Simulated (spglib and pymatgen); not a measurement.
```cif
data_GaHf2Sb3
_chemical_formula_sum 'Hf2 Ga1 Sb3'
_space_group_name_H-M_alt 'P-4m2'
_space_group_IT_number 115
_space_group_name_Hall 'P -4 -2'
_cell_length_a 3.90756
_cell_length_b 3.90756
_cell_length_c 8.68030
_cell_angle_alpha 90.000
_cell_angle_beta 90.000
_cell_angle_gamma 90.000
loop_
_atom_site_label
_atom_site_type_symbol
_atom_site_symmetry_multiplicity
_atom_site_Wyckoff_symbol
_atom_site_fract_x
_atom_site_fract_y
_atom_site_fract_z
_atom_site_occupancy
Hf1 Hf 2 g 0.00000 0.50000 0.26013 1
Ga1 Ga 1 b 0.50000 0.50000 0.00000 1
Sb1 Sb 2 g 0.50000 0.00000 0.38354 1
Sb2 Sb 1 a 0.00000 0.00000 0.00000 1
```

### Question
How many optical modes are there at Γ, of which symmetry, and which show in IR and Raman spectra?

### Answer
Point group -42m, 6 atoms in the primitive cell, 18 modes. Γ = 2A1 + 4B2 + 6E. Acoustic: B2 + E. IR active: 3B2 + 5E. Raman active: 2A1 + 3B2 + 5E. Silent: none. (Labels as in phonopy's character tables, standard setting.)

Coordinates from mp-1018709 of the Materials Project (computed, not measured). (spglib and pymatgen; tolerance 0.01 Å.)
